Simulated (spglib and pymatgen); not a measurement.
MnO2 structure problem

```cif
data_MnO2
_chemical_formula_sum 'Mn1 O2'
_space_group_name_H-M_alt 'P-3m1'
_space_group_IT_number 164
_space_group_name_Hall '-P 3 2"'
_cell_length_a 2.85658
_cell_length_b 2.85658
_cell_length_c 4.60137
_cell_angle_alpha 90.000
_cell_angle_beta 90.000
_cell_angle_gamma 120.000
loop_
_atom_site_label
_atom_site_type_symbol
_atom_site_symmetry_multiplicity
_atom_site_Wyckoff_symbol
_atom_site_fract_x
_atom_site_fract_y
_atom_site_fract_z
_atom_site_occupancy
Mn1 Mn 1 b 0.00000 0.00000 0.50000 1
O1 O 2 d 0.66667 0.33333 0.29371 1
```

With the formal charges Mn +4, O -2, give the electrostatic site potentials and the Ewald energy per formula unit.

Ewald energy -139.57 eV per MnO2 (-13467 kJ/mol). Potentials: Mn (1b) -41.72 V, O (2d) 28.07 V (zero of potential: the cell average). This is the point-charge term alone, without repulsion, polarisation or covalency.

The structure is the DFT-relaxed one (GGA, GGA+U or r2SCAN) of Materials Project entry mp-25223. By spglib and pymatgen, symprec 0.01 Å.
